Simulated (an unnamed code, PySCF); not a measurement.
Gas-phase reaction in SMILES: F[Si](F)F -> F[Si](F)F as singlet, charge +1 + e-
Each species is optimised on its own at B3LYP-D3(BJ) (unnamed code; def2-TZVP, def2-SVP for the largest), one conformer. The spin state of an ion or metal species was assumed, not searched.

Wanted: adiabatic ionisation energy (electronic energy difference), in eV. Conventions: valence correlation only, UHF/UKS for unpaired electrons, spin-orbit terms neglected. Non-relativistic. FCI takes restricted orbitals. Basis-set limits of correlation are two-point, X^-3; Hartree-Fock from the larger set. [CCSD(T)-MP2]/basis is that difference in the basis named.

```csv
level,program,adiabatic ionisation energy (eV)
HF-D3(BJ)/def2-TZVPD,PySCF + dftd3,[?]
RI-HF/cc-pV(Q+d)Z,unnamed code,8.82
revPBE-D3(BJ)/def2-TZVPD,unnamed code + dftd3,9.13
revPBE/def2-TZVPD,unnamed code,9.13
M06-L/def2-TZVPD,PySCF,8.93
r2SCAN-D4/def2-TZVPD,unnamed code + dftd4,[?]
PBE0/6-31G*,unnamed code,[?]
r2SCANh/def2-TZVPD,unnamed code,9.24
HSE06/def2-TZVPD,unnamed code,[?]
LC-wPBE/def2-TZVPD,unnamed code,9.34
CCSD(T)/6-31G*,unnamed code,8.77
CCSD(T)/cc-pV(T+d)Z,unnamed code,8.91
CCSD(T) with core electrons (1s frozen past Ne)/cc-pwCVTZ,unnamed code,8.91
FCI/STO-3G,unnamed code,[?]
"RI-MP2/CBS(cc-pV(T+d)Z,cc-pV(Q+d)Z)+[CCSD(T)-MP2]/cc-pV(T+d)Z",unnamed code,9.08
```

Task: What belongs in the gaps?

Result: 
- HF-D3(BJ)/def2-TZVPD, adiabatic ionisation energy (eV): 8.84
- r2SCAN-D4/def2-TZVPD, adiabatic ionisation energy (eV): 9.21
- PBE0/6-31G*, adiabatic ionisation energy (eV): 9.10
- HSE06/def2-TZVPD, adiabatic ionisation energy (eV): 9.19
- FCI/STO-3G, adiabatic ionisation energy (eV): 4.55
